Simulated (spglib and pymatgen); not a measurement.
# RbMnF₄: a form to analyse

RbMnF4: monoclinic, a = 6.0157 Å, b = 7.7565 Å, c = 7.8022 Å, α = 90.00°, β = 90.82°, γ = 90.00°.

Give the spacings of the planes (001) and (100) and the angle between them.

d(001) = 7.801 Å, d(100) = 6.015 Å, angle between normals 89.2°; both lie in the zone [010].

Give the spacings of the planes (-1 2 3) and (-1 2 2) and the angle between them.

d(-1 2 3) = 2.041 Å, d(-1 2 2) = 2.511 Å, angle between normals 11.6°; both lie in the zone [-2 -1 0].

Compute d for (3 0 -2) and (323) and their interplanar angle.

d(3 0 -2) = 1.794 Å, d(323) = 1.461 Å, angle between normals 66.7°; both lie in the zone [4 -15 6].

The structure is the DFT-relaxed one (GGA, GGA+U or r2SCAN) of Materials Project entry mp-553981. (spglib and pymatgen; tolerance 0.01 Å.)
